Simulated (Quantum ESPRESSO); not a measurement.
Input and output of a self-consistent single point for BiPd (P6_3/mmc, 4 atoms in the cell) (Quantum ESPRESSO)

Method of the run: LDA (PW92), PseudoDojo standard norm-conserving (LDA) pseudopotentials (plane waves; Quantum ESPRESSO).

Input:

```fortran
&control
 calculation = 'scf'
 prefix = 'scf'
 outdir = './tmp/'
 pseudo_dir = './'
 tprnfor = .true.
 tstress = .true.
/
&system
 ibrav = 0
 nat = 4
 ntyp = 2
 ecutwfc = 85
 occupations = 'smearing'
 smearing = 'fermi-dirac'
 degauss = 0.0036749
/
&electrons
 conv_thr = 1.0d-9
/
ATOMIC_SPECIES
Bi   208.9804  Bi.upf
Pd   106.4200  Pd.upf
ATOMIC_POSITIONS alat
Bi    0.0000000000    0.5773502692    0.3327516632
Bi    0.5000000000    0.2886751346    0.9982549896
Pd    0.0000000000    0.0000000000    0.6655033264
Pd    0.0000000000    0.0000000000    0.0000000000
K_POINTS automatic
9 9 6  0 0 0
CELL_PARAMETERS bohr
   8.0895775317     0.0000000000     0.0000000000
  -4.0447887659     7.0057796483     0.0000000000
   0.0000000000     0.0000000000    10.7672815129
```

Log, with long lists cut:

```
     Message from routine setup:
     using ibrav=0 with symmetry is DISCOURAGED, use correct ibrav instead
     G-vector sticks info
     --------------------
     sticks:   dense  smooth     PW     G-vecs:    dense   smooth      PW
     Sum        1531    1531    433                64605    64605    9753

     bravais-lattice index     =            0
     lattice parameter (alat)  =       8.0896  a.u.
     unit-cell volume          =     610.2227 (a.u.)^3
     number of atoms/cell      =            4
     number of atomic types    =            2
     number of electrons       =        66.00
     number of Kohn-Sham states=           40
     kinetic-energy cutoff     =      85.0000  Ry
     charge density cutoff     =     340.0000  Ry
     scf convergence threshold =      1.0E-09
     mixing beta               =       0.7000
     number of iterations used =            8  plain     mixing
     Exchange-correlation= SLA  PW   NOGX NOGC
                           (   1   4   0   0   0   0   0)

     crystal axes: (cart. coord. in units of alat)
               a(1) = (   1.000000   0.000000   0.000000 )
               a(2) = (  -0.500000   0.866025   0.000000 )
               a(3) = (   0.000000   0.000000   1.331007 )

     reciprocal axes: (cart. coord. in units 2 pi/alat)
               b(1) = (  1.000000  0.577350 -0.000000 )
               b(2) = (  0.000000  1.154701  0.000000 )
               b(3) = (  0.000000 -0.000000  0.751311 )

     ./Bi.upf
     Pseudo is Norm-conserving + core correction, Zval = 15.0
     Using radial grid of 1456 points,  8 beta functions with:

     ./Pd.upf
     Pseudo is Norm-conserving + core correction, Zval = 18.0
     Using radial grid of 1222 points,  6 beta functions with:

     atomic species   valence    mass     pseudopotential
     Bi               15.00   208.98040     Bi( 1.00)
     Pd               18.00   106.42000     Pd( 1.00)

     24 Sym. Ops., with inversion, found (12 have fractional translation)

   Cartesian axes

     site n.     atom                  positions (alat units)
         1        Bi     tau(   1) = (   0.0000000   0.5773503   0.3327517  )
         2        Bi     tau(   2) = (   0.5000000   0.2886751   0.9982550  )
         3        Pd     tau(   3) = (   0.0000000   0.0000000   0.6655033  )
         4        Pd     tau(   4) = (   0.0000000   0.0000000   0.0000000  )

     number of k points=    48  Fermi-Dirac smearing, width (Ry)=  0.0037
                       cart. coord. in units 2pi/alat
        k(    1) = (   0.0000000   0.0000000   0.0000000), wk =   0.0041152
        k(    2) = (   0.0000000   0.0000000   0.1252185), wk =   0.0082305
        k(    3) = (   0.0000000   0.0000000   0.2504370), wk =   0.0082305
   [... 45 lines left out ...]

     Dense  grid:    64605 G-vectors     FFT dimensions: (  48,  48,  64)

     Initial potential from superposition of free atoms

     starting charge      65.9984, renormalised to      66.0000

     Self-consistent Calculation

     iteration #  1     ecut=    85.00 Ry     beta= 0.70
     Davidson diagonalization with overlap
     ethr =  1.00E-02,  avg # of iterations =  4.1

     total energy              =    -865.74768740 Ry
     estimated scf accuracy    <       1.37329056 Ry

     iteration #  2     ecut=    85.00 Ry     beta= 0.70
     Davidson diagonalization with overlap
     ethr =  2.08E-03,  avg # of iterations =  3.0

     total energy              =    -866.10853995 Ry
     estimated scf accuracy    <       4.34243616 Ry

     iteration #  3     ecut=    85.00 Ry     beta= 0.70
     Davidson diagonalization with overlap
     ethr =  2.08E-03,  avg # of iterations =  2.0

     total energy              =    -866.61203908 Ry
     estimated scf accuracy    <       0.10208191 Ry

   [... 5 blocks of this kind left out ...]

     iteration #  9     ecut=    85.00 Ry     beta= 0.70
     Davidson diagonalization with overlap
     ethr =  6.55E-10,  avg # of iterations =  2.6

     total energy              =    -866.63360076 Ry
     estimated scf accuracy    <       0.00000004 Ry

     iteration # 10     ecut=    85.00 Ry     beta= 0.70
     Davidson diagonalization with overlap
     ethr =  5.95E-11,  avg # of iterations =  2.0

     End of self-consistent calculation

          k = 0.0000 0.0000 0.0000 (  8053 PWs)   bands (ev):

   -69.9131 -69.9014 -35.8003 -35.7540 -35.7540 -35.7393 -35.7393 -35.6457
    -8.3856  -8.3856  -8.3453  -8.3438  -8.3438  -8.3362  -8.3362  -8.3303
    -8.3097  -8.3097   1.6136   4.1397   8.9317   9.7648   9.7648  10.1707
    11.0348  11.0348  11.5655  11.5655  12.4007  12.4007  14.4406  15.1722
    15.1722  17.2766  17.3292  17.3808  17.3808  17.6583  20.6125  20.6125

          k = 0.0000 0.0000 0.1252 (  8059 PWs)   bands (ev):

   -69.9123 -69.9022 -35.7900 -35.7530 -35.7530 -35.7402 -35.7402 -35.6561
    -8.3827  -8.3827  -8.3464  -8.3464  -8.3441  -8.3346  -8.3346  -8.3311
    -8.3117  -8.3117   1.7266   3.8528   9.3386   9.8592   9.8592  10.3040
    11.1005  11.1005  11.4184  11.4184  12.2280  12.2280  14.0952  15.4482
    15.4482  15.9697  17.3123  17.3123  17.6549  18.7824  20.6026  20.6026

   [... 46 blocks of this kind left out ...]

     the Fermi energy is    14.3005 ev

!    total energy              =    -866.63360077 Ry
     estimated scf accuracy    <          2.1E-10 Ry
     smearing contrib. (-TS)   =      -0.00144922 Ry
     internal energy E=F+TS    =    -866.63215155 Ry

     The total energy is F=E-TS. E is the sum of the following terms:
     one-electron contribution =    -332.26184009 Ry
     hartree contribution      =     205.40837833 Ry
     xc contribution           =    -166.85413203 Ry
     ewald contribution        =    -572.92455776 Ry

     convergence has been achieved in  10 iterations

     Forces acting on atoms (cartesian axes, Ry/au):

     atom    1 type  1   force =     0.00000000    0.00000000    0.00000000
   [... zero for the other atoms too ...]

     Total force =     0.000000     Total SCF correction =     0.000000

          total   stress  (Ry/bohr**3)                   (kbar)     P=      -51.87
  -0.00034076  -0.00000000  -0.00000000          -50.13       -0.00       -0.00
  -0.00000000  -0.00034076   0.00000000           -0.00      -50.13        0.00
  -0.00000000   0.00000000  -0.00037634           -0.00        0.00      -55.36

   JOB DONE.
```

The run converged in 10 iterations.

The starting cell comes from a database of computed structures (which also holds hypothetical and non-ambient phases and stackings), without a prior relaxation at this level. Spin polarisation is off. With a pressure of about -5 GPa the cell is away from its equilibrium volume at this level.

Cost on one core of a shared machine: roughly 6 min.
